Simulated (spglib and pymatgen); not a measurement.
Ba₂TaBiO₆ structure problem

```
CELL_PARAMETERS angstrom
      3.07563     1.77571     4.95622
     -3.07563     1.77571     4.95622
      0.00000    -3.55143     4.95622
ATOMIC_POSITIONS crystal
  Ba 0.74881 0.74881 0.74881
  Ba 0.25119 0.25119 0.25119
  Ta 0.50000 0.50000 0.50000
  Bi 0.00000 0.00000 0.00000
  O  0.72551 0.21886 0.32203
  O  0.27449 0.78114 0.67797
  O  0.32203 0.72551 0.21886
  O  0.67797 0.27449 0.78114
  O  0.21886 0.32203 0.72551
  O  0.78114 0.67797 0.27449
```

### Question
Compute the reciprocal basis b1, b2, b3 (a_i·b_j = 2π δ_ij).

### Answer
rows in 1/Å:
```
 1.0214   0.5897   0.4226
-1.0214   0.5897   0.4226
 0.0000  -1.1795   0.4226
```

Zone volume 1.527 Å⁻³.

### Question
How many irreducible k-points remain of a Γ-centred 7×7×7 mesh, with time reversal?

### Answer
60 of 343.

The structure is the DFT-relaxed one (GGA, GGA+U or r2SCAN) of Materials Project entry mp-23092. Worked out with spglib and pymatgen to 0.01 Å.
